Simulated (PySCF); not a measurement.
Gas-phase reaction: AlCl₂NH₂ + AlH₃ → 2 AlCl + H₂ + NH₃

Computed with PySCF and rigid-rotor harmonic-oscillator thermochemistry at 1 bar. † marks an energy on the PBE0/def2-TZVP geometry and frequencies. MP2 freezes the core. All species are closed-shell singlets. AlCl₂NH₂, AlH₃: computed as isolated molecules; such fragments, hydroxides, amides, oligomers or adducts are transient or little studied in the gas. MP2 isn't extrapolated to the basis-set limit.

PBE0/def2-SVP† gives ΔH°(298 K) = 232 kJ.

Question: What do r2SCAN/def2-TZVP†, BLYP/def2-TZVP†, MP2/def2-TZVPP† give?

Answer: r2SCAN/def2-TZVP†: 247 kJ; BLYP/def2-TZVP†: 165 kJ; MP2/def2-TZVPP†: 232 kJ. For scale, ΔH°(298 K) is 232 kJ at this level, 203 kJ at ωB97M-V/def2-TZVP†, and runs from 165 to 504 kJ over the 20 levels computed.
